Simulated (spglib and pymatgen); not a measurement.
**NaSn₂Pd₃ in P6mm**

Space group P6mm (No. 183); a = b = 5.7711 Å, c = 4.2624 Å, α = β = 90.00°, γ = 120.00°

```tsv
atom	site	symmetry	x	y	z
Na	1a	6mm	0.0000	0.0000	0.1926
Sn	2b	3m.	0.3333	0.6667	0.4961
Pd	3c	2mm	0.5000	0.5000	0.9950
```

**Question.** List all atoms of the conventional cell.

**Answer.** 6 atoms, in fractional coordinates:

```tsv
atom	x	y	z
Na	0.0000	0.0000	0.1926
Sn	0.3333	0.6667	0.4961
Sn	0.6667	0.3333	0.4961
Pd	0.0000	0.5000	0.9950
Pd	0.5000	0.0000	0.9950
Pd	0.5000	0.5000	0.9950
```

The structure is the DFT-relaxed one (GGA, GGA+U or r2SCAN) of Materials Project entry mp-1220866. Analysis: spglib and pymatgen, 0.01 Å.
